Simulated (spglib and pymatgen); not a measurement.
Na$_{2}$Ti$_{9}$O$_{19}$ in C2/m

Space group C2/m (No. 12); a = 12.292 Å, b = 3.809 Å, c = 15.798 Å, α = γ = 90.00°, β = 104.74°

| atom | site | symmetry | x | y | z |
|---|---|---|---|---|---|
| Na | 4i | m | 0.3228 | 0.0000 | 0.5085 |
| Ti | 4i | m | 0.1873 | 0.0000 | 0.1175 |
| Ti | 4i | m | 0.0849 | 0.0000 | 0.2952 |
| Ti | 4i | m | 0.1081 | 0.0000 | 0.8817 |
| Ti | 4i | m | 0.2117 | 0.0000 | 0.7068 |
| Ti | 2c | 2/m | 0.5000 | 0.5000 | 0.5000 |
| O | 4i | m | 0.2494 | 0.0000 | 0.2690 |
| O | 4i | m | 0.1263 | 0.0000 | 0.0024 |
| O | 4i | m | 0.0731 | 0.0000 | 0.7416 |
| O | 4i | m | 0.3524 | 0.0000 | 0.1167 |
| O | 4i | m | 0.1004 | 0.0000 | 0.4149 |
| O | 4i | m | 0.1245 | 0.5000 | 0.2941 |
| O | 4i | m | 0.1516 | 0.0000 | 0.5896 |
| O | 4i | m | 0.2275 | 0.5000 | 0.1424 |
| O | 2d | 2/m | 0.0000 | 0.5000 | 0.5000 |
| O | 4i | m | 0.0491 | 0.0000 | 0.1534 |

Problem. Decompose the zone-centre vibrations into irreducible representations and say which are IR or Raman active.

Solution. Point group 2/m, 30 atoms in the primitive cell, 90 modes. Γ = 28Ag + 14Bg + 16Au + 32Bu. Acoustic: Au + 2Bu. IR active: 15Au + 30Bu. Raman active: 28Ag + 14Bg. Silent: none. (Labels as in phonopy's character tables, standard setting.)

Problem. State what symmetry allows for the dielectric, piezoelectric and elastic tensors.

Solution. 
```
Quantity                                                                                                    Result
------------------------  ----------------------------------------------------------------------------------------
Point group                                                                                                    2/m
Centre of inversion                                                                                            yes
Chiral (Sohncke) group                                                                                          no
Spontaneous polarisation                                                                                 forbidden
Dielectric tensor                                                       4 independent; non-zero ε11, ε22, ε33, ε13
Piezoelectric tensor                                                                                      all zero
Elastic tensor            13 independent; non-zero C11, C12, C13, C15, C22, C23, C25, C33, C35, C44, C46, C55, C66
```

(Cartesian frame: b along y, a along x; Voigt indices.)

Structure: Materials Project mp-650929, relaxed with DFT. By spglib and pymatgen, symprec 0.01 Å.
